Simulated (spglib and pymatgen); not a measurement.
**Cr$_{2}$(SO$_{4}$)$_{3}$ structure problem**

This cell was written in a non-standard basis with a shifted origin.

```
CELL_PARAMETERS angstrom
      4.06297     2.34575     7.33095
      0.00000    -4.69151     7.33095
      8.12593     0.00000     0.00000
ATOMIC_POSITIONS crystal
  Cr 0.74402 0.00292 0.44821
  Cr 0.72916 0.49548 0.95564
  Cr 0.13922 0.70052 0.75061
  Cr 0.15409 0.20795 0.24317
  O  0.25372 0.96162 0.08661
  O  0.06432 0.15102 0.48951
  O  0.05722 0.46952 0.35881
  O  0.44882 0.61112 0.97441
  O  0.09972 0.89482 0.61281
  O  0.81892 0.55242 0.70931
  O  0.12362 0.56512 0.57461
  O  0.82602 0.23392 0.84001
  O  0.58322 0.47672 0.21721
  O  0.17982 0.50892 0.88601
  O  0.75962 0.13832 0.62421
  O  0.15622 0.83832 0.92791
  O  0.43442 0.09232 0.22441
  O  0.30002 0.22672 0.98161
  O  0.72702 0.86512 0.27091
  O  0.07102 0.82692 0.25661
  O  0.62952 0.74182 0.11221
  O  0.78352 0.80862 0.58601
  O  0.70342 0.19452 0.31281
  O  0.41192 0.18022 0.64251
  O  0.85082 0.36452 0.30011
  O  0.81222 0.87652 0.94221
  O  0.47132 0.52322 0.55631
  O  0.03242 0.33892 0.89871
  S  0.23132 0.31402 0.85091
  S  0.94512 0.60022 0.55821
  S  0.23082 0.81052 0.06171
  S  0.93812 0.10322 0.64061
  S  0.65192 0.38942 0.34791
  S  0.65242 0.89292 0.13711
```

### Question
What is the symmetry of this crystal? Give space group, standard cell and sites.

### Answer
Trigonal, point group -3, Pearson symbol hR34; the primitive cell holds 34 atoms. Sites, in one of the equivalent choices of origin:

Space group R-3, hexagonal axes (No. 148); a = 8.126 Å, b = 8.126 Å, c = 21.993 Å, α = 90.00°, β = 90.00°, γ = 120.00°

| atom | site | symmetry | x | y | z |
|---|---|---|---|---|---|
| Cr | 6c | 3. | 0.0000 | 0.0000 | 0.3488 |
| Cr | 6c | 3. | 0.0000 | 0.0000 | 0.1438 |
| S | 18f | 1 | 0.2905 | 0.0022 | 0.2507 |
| O | 18f | 1 | 0.1044 | 0.5805 | 0.0671 |
| O | 18f | 1 | 0.1705 | 0.2067 | 0.0889 |
| O | 18f | 1 | 0.0080 | 0.2055 | 0.1927 |
| O | 18f | 1 | 0.2263 | 0.0851 | 0.2985 |

Coordinates from mp-19361 of the Materials Project (computed, not measured). Worked out with spglib and pymatgen to 0.01 Å.
